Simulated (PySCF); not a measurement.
Gas-phase reaction: SiHF + H2 → SiH3F

Method: PySCF energies plus ideal-gas RRHO corrections (1 bar). † marks an energy on the PBE0/def2-TZVP geometry and frequencies; other levels use their own. MP2 and CCSD(T) freeze the core. 6-31G* has spherical d functions here. All species are closed-shell singlets. SiHF: computed as isolated molecules; such fragments, hydroxides, amides, oligomers or adducts are transient or little studied in the gas. MP2 isn't extrapolated to the basis-set limit; its ΔH°(298 K) is -215.5 kJ in def2-SVP and -216.3 kJ in def2-TZVPP. CCSD(T) isn't extrapolated to the basis-set limit; its ΔH°(298 K) is -201.1 kJ in def2-SVP and -203.3 kJ in def2-TZVPP. The harmonic model lacks anharmonicity and excited electronic states, which grow with temperature; levels with a mode under 35 cm⁻¹ are left out.

```json
[
 {"level": "CCSD(T)/def2-TZVPP†", "ΔE electronic, kJ": "-219", "ΔH°(298 K), kJ": "-203", "ΔS°(298 K), J/K": "-131", "ΔG°(1200 K), kJ": "-40"},
 {"level": "HF/6-31G*", "ΔE electronic, kJ": "-235", "ΔH°(298 K), kJ": "-218", "ΔS°(298 K), J/K": "-131", "ΔG°(1200 K), kJ": "-52"},
 {"level": "HF/def2-TZVP†", "ΔE electronic, kJ": "-236", "ΔH°(298 K), kJ": "-221", "ΔS°(298 K), J/K": "-131", "ΔG°(1200 K), kJ": "-57"},
 {"level": "MP2/def2-TZVPP†", "ΔE electronic, kJ": "-232", "ΔH°(298 K), kJ": "-216", "ΔS°(298 K), J/K": "-131", "ΔG°(1200 K), kJ": "-52"},
 {"level": "PBE/def2-SVP", "ΔE electronic, kJ": "-215", "ΔH°(298 K), kJ": "-200", "ΔS°(298 K), J/K": "-131", "ΔG°(1200 K), kJ": "-37"},
 {"level": "PBE0/def2-SVP†", "ΔE electronic, kJ": "-231", "ΔH°(298 K), kJ": "-216", "ΔS°(298 K), J/K": "-131", "ΔG°(1200 K), kJ": "-52"},
 {"level": "LDA/def2-TZVP†", "ΔE electronic, kJ": "-237", "ΔH°(298 K), kJ": "-222", "ΔS°(298 K), J/K": "-131", "ΔG°(1200 K), kJ": "-58"}
]
```
ΔH° is lowest at LDA/def2-TZVP† and highest at PBE/def2-SVP. No reference value is set beside these.
